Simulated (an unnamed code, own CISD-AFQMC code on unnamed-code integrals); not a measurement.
H2B, SMILES `[BH2-]` (near-degenerate singlet) (charge -1, multiplicity 1). This singlet lies within 0.05 eV of the relaxed triplet at the level composite: frozen-core CCSD(T) with HF/aug-cc-pV5Z and the correlation energy extrapolated as X^-3 from aug-cc-pVQZ and aug-cc-pV5Z, plus full CI minus CCSD(T) in aug-cc-pVDZ // PBE0-D3(BJ)/def2-TZVPD (unnamed code).

Cartesian coordinates (Å):
SMILES: [BH2-]
```xyz
3

B     -0.0020     0.5234     0.0000
H     -0.9681    -0.2655     0.0000
H      0.9702    -0.2579     0.0000
```
Charge -1, spin multiplicity 1.

Frozen-core energies in aug-cc-pVDZ from the unnamed code at a geometry from PBE0-D3(BJ)/def2-TZVPD; the HF reference has <S^2> = 0.00 (restricted, and unstable towards unrestricted orbitals) and the T1 diagnostic is 0.012.

```
level                                                                             energy (Ha)  error against full CI (mHa)
--------------------------------------------------------------------------------  -----------  ---------------------------
HF                                                                                  -25.71451                       135.80
MP2                                                                                 -25.81921                        31.10
CCSD                                                                                -25.84521                         5.10
CCSD(T)                                                                             -25.84919                         1.13
CCSDT                                                                               -25.85008                         0.24
CCSDT(Q)                                                                            -25.85028                         0.04
phaseless AFQMC, CISD trial (own CISD-AFQMC code on the unnamed code integrals; ±0.19 mHa)    -25.84988                         0.44
full CI                                                                             -25.85032                         0.00
```
